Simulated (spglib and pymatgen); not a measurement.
# Li2CoCl4: one structure

```cif
data_Cl4CoLi2
_chemical_formula_sum 'Li2 Co1 Cl4'
_space_group_name_H-M_alt 'P 1'
_space_group_IT_number 1
_cell_length_a 6.10423
_cell_length_b 6.10423
_cell_length_c 3.58948
_cell_angle_alpha 90.000
_cell_angle_beta 90.000
_cell_angle_gamma 107.273
loop_
_space_group_symop_operation_xyz
  'x, y, z'
loop_
_atom_site_label
_atom_site_type_symbol
_atom_site_fract_x
_atom_site_fract_y
_atom_site_fract_z
_atom_site_occupancy
Li1 Li 0.50000 0.00000 0.50000 1
Li2 Li 0.00000 0.50000 0.50000 1
Co1 Co 0.00000 0.00000 0.00000 1
Cl1 Cl 0.77130 0.77130 0.50000 1
Cl2 Cl 0.22870 0.22870 0.50000 1
Cl3 Cl 0.76647 0.23353 0.00000 1
Cl4 Cl 0.23353 0.76647 0.00000 1
```

Q: Find the space group, the conventional cell and the occupied Wyckoff positions.

A: Orthorhombic, point group mmm, Pearson symbol oS14; the primitive cell holds 7 atoms. Sites, in one of the equivalent choices of origin:

Space group Cmmm (No. 65); a = 7.238 Å, b = 9.831 Å, c = 3.589 Å, α = 90.00°, β = 90.00°, γ = 90.00°

```json
[
 {"atom": "Li", "site": "4f", "symmetry": "..2/m", "x": "0.2500", "y": "0.2500", "z": "0.5000"},
 {"atom": "Co", "site": "2a", "symmetry": "mmm", "x": "0.0000", "y": "0.0000", "z": "0.0000"},
 {"atom": "Cl", "site": "4h", "symmetry": "2mm", "x": "0.2713", "y": "0.5000", "z": "0.5000"},
 {"atom": "Cl", "site": "4i", "symmetry": "m2m", "x": "0.0000", "y": "0.2335", "z": "0.0000"}
]
```

Coordinates from mp-22980 of the Materials Project (computed, not measured). Analysis: spglib and pymatgen, 0.01 Å.
